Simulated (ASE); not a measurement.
AlN (zinc blende; a metastable form), cell Al32N32, with the crystal as the starting point [in the run: it stayed crystalline; mean temperature 309 K (target 300 K); density 3.18 g/cm³]. 

**Question.** Sketch as numbers the mass-weighted velocity spectrum (vibrational or phonon density of states, unit area over THz) that ASE with the machine-learned potential CHGNet 0.3.0 gives.

**Answer.** 
```tsv
f (THz)	total	Al	N
0.6	0.000	0.000	0.000
2.0	0.000	0.000	0.000
3.4	0.000	0.000	0.000
4.8	0.045	0.033	0.013
6.2	0.064	0.047	0.017
7.6	0.019	0.015	0.004
9.0	0.12	0.094	0.022
10.4	0.024	0.020	0.005
11.8	0.039	0.032	0.007
13.2	0.025	0.024	0.001
14.6	0.037	0.027	0.010
16.0	0.15	0.040	0.11
17.5	0.089	0.013	0.076
18.9	0.028	0.002	0.026
20.3	0.043	0.007	0.037
21.7	0.013	0.004	0.010
23.1	0.010	0.003	0.007
24.5	0.001	0.000	0.001
25.9	0.001	0.000	0.001
27.3	0.000	0.000	0.000
```
Each row is the mean over a bin 1.4 THz wide; the run resolves 1.3 THz. So small a cell holds few wavevectors, so the spectrum is spikier than the bulk's.
